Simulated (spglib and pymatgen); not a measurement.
## KB$_{6}$: one structure

```cif
data_B6K
_chemical_formula_sum 'K1 B6'
_space_group_name_H-M_alt 'Pm-3m'
_space_group_IT_number 221
_space_group_name_Hall '-P 4 2 3'
_cell_length_a 4.21239
_cell_length_b 4.21239
_cell_length_c 4.21239
_cell_angle_alpha 90.000
_cell_angle_beta 90.000
_cell_angle_gamma 90.000
loop_
_atom_site_label
_atom_site_type_symbol
_atom_site_symmetry_multiplicity
_atom_site_Wyckoff_symbol
_atom_site_fract_x
_atom_site_fract_y
_atom_site_fract_z
_atom_site_occupancy
K1 K 1 b 0.50000 0.50000 0.50000 1
B1 B 6 e 0.00000 0.00000 0.30108 1
```

Question: Which lines does a powder of this crystal give with Cu Kα radiation (λ = 1.54184 Å)?

Answer: Simulated powder pattern, Cu Kα, λ = 1.54184 Å (kinematic, ideal powder, no thermal factors, no anomalous dispersion; the 30 strongest lines at most, above 1 %, up to 2θ = 90°):

```
2θ (°)  d (Å)  I/Imax (%)          hkl
------  -----  ----------  -----------
21.09   4.212         4.4        (100)
30.00   2.979         100        (110)
36.96   2.432          51        (111)
42.94   2.106          26        (200)
48.31   1.884          37        (210)
53.27   1.720         5.7        (211)
62.35   1.489         4.3        (220)
66.60   1.404          33  (221)+(300)
70.72   1.332          22        (310)
74.74   1.270         6.8        (311)
82.58   1.168         2.3        (320)
86.44   1.126         8.5        (321)
```

Coordinates from mp-1076 of the Materials Project (computed, not measured). Analysis: spglib and pymatgen, 0.01 Å.
